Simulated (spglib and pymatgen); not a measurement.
Simulated powder pattern, Co Kα, λ = 1.79026 Å (kinematic, ideal powder, no thermal factors, no anomalous dispersion; the 14 strongest lines at most, above 1 %, up to 2θ = 90°):

```csv
2θ (°),I/Imax (%)
16.65,20
18.85,51
30.81,41
32.57,64
35.78,100
37.36,52
38.23,43
40.64,32
43.91,22
47.85,19
51.78,22
52.56,20
53.15,36
58.51,48
```

### Question
To which candidate does the pattern belong?
A) Sb2O3, Fd-3m, origin choice 1 (No. 227), a = b = c = 11.2208 Å, α = β = γ = 90.00°
B) SiSe2, P2₁/c (No. 14), a = 6.5028 Å, b = 17.3336 Å, c = 6.2540 Å, α = γ = 90.00°, β = 101.41°
C) Sb2Se3, Pnma (No. 62), a = 12.3621 Å, b = 4.0016 Å, c = 11.7136 Å, α = β = γ = 90.00°
D) Sb2S3, Pmn2₁ (No. 31), a = 3.8774 Å, b = 12.2011 Å, c = 11.2143 Å, α = β = γ = 90.00°

### Answer
C, Sb2Se3, Pnma (No. 62), a = 12.3621 Å, b = 4.0016 Å, c = 11.7136 Å, α = β = γ = 90.00°

Other candidates: SiSe2, DFT-relaxed, Materials Project mp-1250007; Sb2S3, DFT-relaxed, Materials Project mp-1189633; Sb2O3, DFT-relaxed, Materials Project mp-1999.

Structure: Materials Project mp-2160, relaxed with DFT. By spglib and pymatgen, symprec 0.01 Å.
